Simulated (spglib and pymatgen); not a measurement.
Simulated powder pattern, Cu Kα, λ = 1.54184 Å (kinematic, ideal powder, no thermal factors, no anomalous dispersion; the 14 strongest lines at most, above 1 %, up to 2θ = 90°):

```
2θ (°)  I/Imax (%)
------  ----------
5.65            13
11.32           21
22.75           65
26.31           30
26.52           31
27.94          100
32.55           46
40.66           14
42.20           45
46.30           69
50.55           38
52.19           40
54.94           15
89.01           15
```

Question: Which structure gives this pattern?
(A) Zn2In2S5, R3m, hexagonal axes (No. 160), a = b = 3.9220 Å, c = 46.8973 Å, α = β = 90.00°, γ = 120.00°
(B) Zn(InS2)2, P3m1 (No. 156), a = b = 3.9237 Å, c = 12.6645 Å, α = β = 90.00°, γ = 120.00°
(C) Zn2In2S5, P6₃mc (No. 186), a = b = 3.9214 Å, c = 31.0452 Å, α = β = 90.00°, γ = 120.00°
(D) Zn(InS2)2, P-3m1 (No. 164), a = b = 3.9236 Å, c = 26.6088 Å, α = β = 90.00°, γ = 120.00°

Answer: A, Zn2In2S5, R3m, hexagonal axes (No. 160), a = b = 3.9220 Å, c = 46.8973 Å, α = β = 90.00°, γ = 120.00°

Other candidates: Zn(InS2)2, DFT-relaxed, Materials Project mp-22253; Zn2In2S5, DFT-relaxed, Materials Project mp-560806; Zn(InS2)2, DFT-relaxed, Materials Project mp-21409.

Coordinates from mp-542644 of the Materials Project (computed, not measured). Analysis: spglib and pymatgen, 0.01 Å.
